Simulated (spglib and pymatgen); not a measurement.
```cif
data_Ag2Mn2O4
_chemical_formula_sum 'Mn2 Ag2 O4'
_space_group_name_H-M_alt 'C2/m'
_space_group_IT_number 12
_space_group_name_Hall '-C 2y'
_cell_length_a 5.54808
_cell_length_b 2.90319
_cell_length_c 6.34861
_cell_angle_alpha 90.000
_cell_angle_beta 101.931
_cell_angle_gamma 90.000
loop_
_atom_site_label
_atom_site_type_symbol
_atom_site_symmetry_multiplicity
_atom_site_Wyckoff_symbol
_atom_site_fract_x
_atom_site_fract_y
_atom_site_fract_z
_atom_site_occupancy
Mn1 Mn 2 d 0.00000 0.50000 0.50000 1
Ag1 Ag 2 a 0.00000 0.00000 0.00000 1
O1 O 4 i 0.10099 0.00000 0.33562 1
```

**Question.** Which lines does a powder of this crystal give with Cu Kα radiation (λ = 1.54184 Å)?

**Answer.** Simulated powder pattern, Cu Kα, λ = 1.54184 Å (kinematic, ideal powder, no thermal factors, no anomalous dispersion; the 30 strongest lines at most, above 1 %, up to 2θ = 90°):

```tsv
2θ (°)	d (Å)	I/Imax (%)	hkl
14.26	6.211	21	(001)
28.75	3.106	76	(002)
33.00	2.714	72	(200)
33.18	2.700	14	(-2 0 1)
35.05	2.560	27	(110)
36.64	2.453	100	(-1 1 1)
39.31	2.292	26	(-2 0 2)
39.35	2.290	53	(111)
43.72	2.070	7.8	(003)
48.22	1.887	5.7	(112)
48.92	1.862	26	(202)
54.19	1.693	38	(-1 1 3)
59.41	1.556	29	(-3 1 1)
59.53	1.553	8.9	(004)
60.16	1.538	26	(113)
62.46	1.487	11	(-2 0 4)
64.16	1.452	11	(020)
65.08	1.433	13	(311)
69.23	1.357	5.1	(400)
69.52	1.352	12	(-3 1 3)
69.64	1.350	6.3	(-4 0 2)
71.78	1.315	10	(022)
74.07	1.280	12	(220)
76.76	1.242	3.6	(204)
77.90	1.226	6.9	(-2 2 2)
83.03	1.163	6.1	(-1 1 5)
83.41	1.159	5.0	(402)
84.56	1.146	4.9	(-4 0 4)
84.66	1.145	9.1	(222)
84.98	1.141	6.7	(313)
```

Structure: Materials Project mp-996995, relaxed with DFT. (spglib and pymatgen; tolerance 0.01 Å.)
